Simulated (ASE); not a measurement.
Pair distribution function (total) of Li (bcc), cell Li54, with the crystal as the starting point [in the run: it stayed crystalline; mean temperature 414 K (target 420 K); density 0.54 g/cm³], from MD at 414 K. Computed with the machine-learned potential CHGNet 0.3.0 (ASE). Volume per atom 21.16 Å³, mean pressure -0.1 GPa. 

```
r (Å) | g(r)
     1.98 |  0.00
     2.02 |  0.00
     2.06 |  0.00
     2.10 |  0.00
     2.14 |  0.00
     2.18 |  0.00
     2.22 |  0.00
     2.26 |  0.00
     2.30 |  0.02
     2.34 |  0.03
     2.38 | # 0.05
     2.42 | # 0.10
     2.46 | ## 0.17
     2.50 | ### 0.30
     2.54 | #### 0.39
     2.58 | ####### 0.66
     2.62 | ########## 0.90
     2.66 | ############ 1.07
     2.70 | ############## 1.30
     2.74 | ################# 1.56
     2.78 | ##################### 1.96
     2.82 | ####################### 2.14
     2.86 | ######################### 2.33
     2.90 | ########################## 2.37
     2.94 | ############################# 2.69
     2.98 | ############################## 2.76
     3.02 | ############################## 2.77
     3.06 | ############################## 2.75
     3.10 | ############################# 2.71
     3.14 | ############################# 2.66
     3.18 | ########################## 2.40
     3.22 | ######################### 2.30
     3.26 | ####################### 2.10
     3.30 | ##################### 1.98
     3.34 | ################### 1.80
     3.38 | ################## 1.68
     3.42 | ################# 1.54
     3.46 | ############### 1.38
     3.50 | ############# 1.22
     3.54 | ############ 1.09
     3.58 | ########## 0.93
     3.62 | ########## 0.90
     3.66 | ######### 0.82
     3.70 | ######## 0.70
     3.74 | ####### 0.64
     3.78 | ###### 0.58
     3.82 | ###### 0.53
     3.86 | ###### 0.53
     3.90 | ##### 0.49
     3.94 | ##### 0.42
     3.98 | #### 0.38
     4.02 | #### 0.39
     4.06 | ### 0.32
     4.10 | #### 0.33
     4.14 | ### 0.29
     4.18 | #### 0.33
     4.22 | ### 0.29
     4.26 | ### 0.29
     4.30 | #### 0.33
     4.34 | #### 0.36
     4.38 | #### 0.37
     4.42 | ##### 0.42
     4.46 | ##### 0.47
     4.50 | ##### 0.49
     4.54 | ###### 0.58
     4.58 | ####### 0.60
     4.62 | ####### 0.67
     4.66 | ######## 0.74
     4.70 | ######## 0.76
     4.74 | ######### 0.87
     4.78 | ########## 0.90
     4.82 | ########## 0.94
     4.86 | ########### 1.00
     4.90 | ########### 1.06
     4.94 | ############ 1.07
     4.98 | ############ 1.08
     5.02 | ############ 1.07
     5.06 | ############ 1.09
     5.10 | ############ 1.08
     5.14 | ############ 1.10
     5.18 | ############# 1.16
```

Q: From the above, determine where the first shell ends and the number of neighbours in it.

A: first minimum near 4.2 Å (g down to about 0.29); 14.0 neighbours in the shell, from n = 4πρ∫r²g(r)dr.
